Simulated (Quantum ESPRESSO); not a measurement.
Worked example: self-consistent single point of MgTe (P6_3/mmc, 4 atoms in the cell) in Quantum ESPRESSO

Computed with PBEsol, PseudoDojo standard norm-conserving (PBESOL) pseudopotentials (plane waves; Quantum ESPRESSO).

The input file:

```fortran
&CONTROL
 calculation = 'scf'
 prefix = 'run'
 outdir = './tmp/'
 pseudo_dir = './'
 verbosity = 'high'
 tprnfor = .true.
 tstress = .true.
/
&SYSTEM
 ibrav = 4
 A = 4.2142898852
 C = 6.8621100000
 nat = 4
 ntyp = 2
 ecutwfc = 85
 occupations = 'fixed'
 nbnd = 30
/
&ELECTRONS
 conv_thr = 1e-8
/
ATOMIC_SPECIES
Mg    24.3050  Mg.upf
Te   127.6000  Te.upf
ATOMIC_POSITIONS {crystal}
Mg    0.0000000000    0.0000000000    0.5000000000
Mg    0.0000000000    0.0000000000    0.0000000000
Te    0.3333333333    0.6666666667    0.2500000000
Te    0.6666666667    0.3333333333    0.7500000000
K_POINTS {automatic}
5 5 3  0 0 0
```

Output (repeated stretches shortened):

```
     G-vector sticks info
     --------------------
     sticks:   dense  smooth     PW     G-vecs:    dense   smooth      PW
     Sum        1495    1495    421                75515    75515   11153

     bravais-lattice index     =            4
     lattice parameter (alat)  =       7.9639  a.u.
     unit-cell volume          =     712.2521 (a.u.)^3
     number of atoms/cell      =            4
     number of atomic types    =            2
     number of electrons       =        52.00
     number of Kohn-Sham states=           30
     kinetic-energy cutoff     =      85.0000  Ry
     charge density cutoff     =     340.0000  Ry
     scf convergence threshold =      1.0E-08
     mixing beta               =       0.7000
     number of iterations used =            8  plain     mixing
     Exchange-correlation= PBESOL
                           (   1   4  10   8   0   0   0)

     crystal axes: (cart. coord. in units of alat)
               a(1) = (   1.000000   0.000000   0.000000 )
               a(2) = (  -0.500000   0.866025   0.000000 )
               a(3) = (   0.000000   0.000000   1.628296 )

     reciprocal axes: (cart. coord. in units 2 pi/alat)
               b(1) = (  1.000000  0.577350 -0.000000 )
               b(2) = (  0.000000  1.154701  0.000000 )
               b(3) = (  0.000000 -0.000000  0.614139 )

     ./Mg.upf
     Pseudo is Norm-conserving, Zval = 10.0
     Using radial grid of 1510 points,  4 beta functions with:

     ./Te.upf
     Pseudo is Norm-conserving + core correction, Zval = 16.0
     Using radial grid of 1294 points,  9 beta functions with:

     atomic species   valence    mass     pseudopotential
     Mg               10.00    24.30500     Mg( 1.00)
     Te               16.00   127.60000     Te( 1.00)

     24 Sym. Ops., with inversion, found (12 have fractional translation)

     point group D_6h(6/mmm)
     there are 12 classes
   Cartesian axes

     site n.     atom                  positions (alat units)
         1        Mg     tau(   1) = (   0.0000000   0.0000000   0.8141478  )
         2        Mg     tau(   2) = (   0.0000000   0.0000000   0.0000000  )
         3        Te     tau(   3) = (  -0.0000000   0.5773503   0.4070739  )
         4        Te     tau(   4) = (   0.5000000   0.2886751   1.2212218  )

   Crystallographic axes

     site n.     atom                  positions (cryst. coord.)
         1        Mg     tau(   1) = (  0.0000000  0.0000000  0.5000000  )
         2        Mg     tau(   2) = (  0.0000000  0.0000000  0.0000000  )
         3        Te     tau(   3) = (  0.3333333  0.6666667  0.2500000  )
         4        Te     tau(   4) = (  0.6666667  0.3333333  0.7500000  )

     number of k points=    10
                       cart. coord. in units 2pi/alat
        k(    1) = (   0.0000000   0.0000000   0.0000000), wk =   0.0266667
        k(    2) = (   0.0000000   0.0000000   0.2047130), wk =   0.0533333
        k(    3) = (   0.0000000   0.2309401   0.0000000), wk =   0.1600000
   [... 7 lines left out ...]

     Dense  grid:    75515 G-vectors     FFT dimensions: (  48,  48,  80)

     Initial potential from superposition of free atoms

     starting charge      51.9980, renormalised to      52.0000

     Self-consistent Calculation

     iteration #  1     ecut=    85.00 Ry     beta= 0.70
     Davidson diagonalization with overlap

---- Real-time Memory Report at c_bands before calling an iterative solver
           130 MiB given to the printing process from OS
            98 MiB allocation reported by mallinfo(arena+hblkhd)
------------------
     ethr =  1.00E-02,  avg # of iterations =  4.2

     Threshold (ethr) on eigenvalues was too large:
     Diagonalizing with lowered threshold

     Davidson diagonalization with overlap

---- Real-time Memory Report at c_bands before calling an iterative solver
           150 MiB given to the printing process from OS
           109 MiB allocation reported by mallinfo(arena+hblkhd)
------------------
     ethr =  1.66E-04,  avg # of iterations =  3.9

     total energy              =    -655.87993688 Ry
     estimated scf accuracy    <       0.08090127 Ry

     iteration #  2     ecut=    85.00 Ry     beta= 0.70
     Davidson diagonalization with overlap

---- Real-time Memory Report at c_bands before calling an iterative solver
           155 MiB given to the printing process from OS
           127 MiB allocation reported by mallinfo(arena+hblkhd)
------------------
     ethr =  1.56E-04,  avg # of iterations =  2.5

     total energy              =    -655.89633874 Ry
     estimated scf accuracy    <       0.00818327 Ry

     iteration #  3     ecut=    85.00 Ry     beta= 0.70
     Davidson diagonalization with overlap

---- Real-time Memory Report at c_bands before calling an iterative solver
           157 MiB given to the printing process from OS
           129 MiB allocation reported by mallinfo(arena+hblkhd)
------------------
     ethr =  1.57E-05,  avg # of iterations =  6.0

     total energy              =    -655.89788751 Ry
     estimated scf accuracy    <       0.00030539 Ry

   [... 2 blocks of this kind left out ...]

     iteration #  6     ecut=    85.00 Ry     beta= 0.70
     Davidson diagonalization with overlap

---- Real-time Memory Report at c_bands before calling an iterative solver
           165 MiB given to the printing process from OS
           136 MiB allocation reported by mallinfo(arena+hblkhd)
------------------
     ethr =  4.22E-10,  avg # of iterations =  4.0

     total energy              =    -655.89791157 Ry
     estimated scf accuracy    <       0.00000001 Ry

     iteration #  7     ecut=    85.00 Ry     beta= 0.70
     Davidson diagonalization with overlap

---- Real-time Memory Report at c_bands before calling an iterative solver
           167 MiB given to the printing process from OS
           139 MiB allocation reported by mallinfo(arena+hblkhd)
------------------
     ethr =  2.55E-11,  avg # of iterations =  2.8

     End of self-consistent calculation

          k = 0.0000 0.0000 0.0000 (  9417 PWs)   bands (ev):

   -68.0604 -68.0600 -35.0017 -35.0004 -35.0004 -34.9998 -34.9998 -34.9945
   -28.0627 -28.0627 -28.0608 -28.0608 -28.0569 -28.0569 -28.0568 -28.0568
   -28.0567 -28.0560  -3.7697  -2.6460   2.8496   7.1579   7.1579   7.5799
     7.5799   7.7291   9.5186  10.6171  12.8401  13.0355

     occupation numbers
     1.0000   1.0000   1.0000   1.0000   1.0000   1.0000   1.0000   1.0000
     1.0000   1.0000   1.0000   1.0000   1.0000   1.0000   1.0000   1.0000
     1.0000   1.0000   1.0000   1.0000   1.0000   1.0000   1.0000   1.0000
     1.0000   1.0000   0.0000   0.0000   0.0000   0.0000

          k = 0.0000 0.0000 0.2047 (  9446 PWs)   bands (ev):

   -68.0603 -68.0601 -35.0002 -35.0002 -34.9999 -34.9999 -34.9999 -34.9963
   -28.0622 -28.0622 -28.0613 -28.0613 -28.0568 -28.0568 -28.0568 -28.0568
   -28.0565 -28.0561  -3.5456  -2.9997   3.7647   5.8879   7.2692   7.2692
     7.4824   7.4824  10.4289  10.6705  12.6995  12.6995

     occupation numbers
     1.0000   1.0000   1.0000   1.0000   1.0000   1.0000   1.0000   1.0000
     1.0000   1.0000   1.0000   1.0000   1.0000   1.0000   1.0000   1.0000
     1.0000   1.0000   1.0000   1.0000   1.0000   1.0000   1.0000   1.0000
     1.0000   1.0000   0.0000   0.0000   0.0000   0.0000

   [... 8 blocks of this kind left out ...]

     highest occupied, lowest unoccupied level (ev):     7.7291    9.0101

!    total energy              =    -655.89791157 Ry
     estimated scf accuracy    <          3.9E-09 Ry

     The total energy is the sum of the following terms:
     one-electron contribution =    -365.36481597 Ry
     hartree contribution      =     189.07140275 Ry
     xc contribution           =    -128.53377473 Ry
     ewald contribution        =    -351.07072362 Ry

     convergence has been achieved in   7 iterations

     Forces acting on atoms (cartesian axes, Ry/au):

     atom    1 type  1   force =    -0.00000000   -0.00000000   -0.00000000
   [... zero for the other atoms too ...]

     Total force =     0.000000     Total SCF correction =     0.000000

          total   stress  (Ry/bohr**3)                   (kbar)     P=      -10.47
  -0.00006879  -0.00000000   0.00000000          -10.12       -0.00        0.00
  -0.00000000  -0.00006879   0.00000000           -0.00      -10.12        0.00
   0.00000000   0.00000000  -0.00007595            0.00        0.00      -11.17

   JOB DONE.
```

The run converged in 7 iterations.

The starting cell comes from a database of computed structures (which also holds hypothetical and non-ambient phases and stackings), without a prior relaxation at this level. Spin-orbit coupling is off.

Cost on one core of a shared machine: roughly 40 s.
